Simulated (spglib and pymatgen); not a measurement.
This cell was written in a non-standard basis with a shifted origin.

```xyz
21
Lattice="-5.1771 1.0768 5.3264 -9.9615 3.0456 -0.1109 10.0741 -9.2892 -0.4023" Properties=species:S:1:pos:R:3 pbc="T T T"
Rh    -3.7372     0.3639     3.2409
Rh     2.7991    -5.0694     3.0291
Rh   -10.0238     2.1270     1.5734
Rh    -3.6180    -2.6148     1.2578
Rh    -7.4121     1.6464     4.7976
Rh    -3.7439    -2.9010     4.7108
Rh    -0.1994    -3.4920     3.0504
Rh   -10.1384     1.8665     4.7164
Rh    -7.2975     1.9069     1.6546
S    -12.4939     2.1725     4.7893
S      2.8875    -5.1783     0.7520
S     -2.4081    -0.5907     1.4924
S     -0.1235    -3.0097     0.8218
S      0.4898    -5.7282     2.8903
S     -7.8517     0.2123     3.0783
S     -4.9538    -4.9251     4.4761
S     -2.4939    -3.8113     2.9403
S      5.1320    -7.6883     1.1793
S     -4.8679    -1.7045     3.0283
S     -2.0613    -3.5829    -0.1797
S     -5.0723    -1.4143    -0.1098
```

Q: What is the symmetry of this crystal? Give space group, standard cell and sites.

A: Monoclinic, point group 2/m, Pearson symbol mS42; the primitive cell holds 21 atoms. Sites, in one of the equivalent choices of origin:

Space group C2/m (No. 12); a = 10.4173 Å, b = 10.8078 Å, c = 6.2657 Å, α = 90.00°, β = 107.92°, γ = 90.00°

| atom | site | symmetry | x | y | z |
|---|---|---|---|---|---|
| Rh | 4g | 2 | 0.0000 | 0.1604 | 0.0000 |
| Rh | 2c | 2/m | 0.5000 | 0.5000 | 0.5000 |
| Rh | 4i | m | 0.3501 | 0.0000 | 0.0532 |
| Rh | 8j | 1 | 0.3626 | 0.1460 | 0.4506 |
| S | 8j | 1 | 0.3500 | 0.2093 | 0.1005 |
| S | 4i | m | 0.3821 | 0.5000 | 0.1112 |
| S | 8j | 1 | 0.1259 | 0.1583 | 0.3859 |
| S | 4i | m | 0.0844 | 0.5000 | 0.2730 |

Coordinates from mp-29841 of the Materials Project (computed, not measured). Worked out with spglib and pymatgen to 0.01 Å.
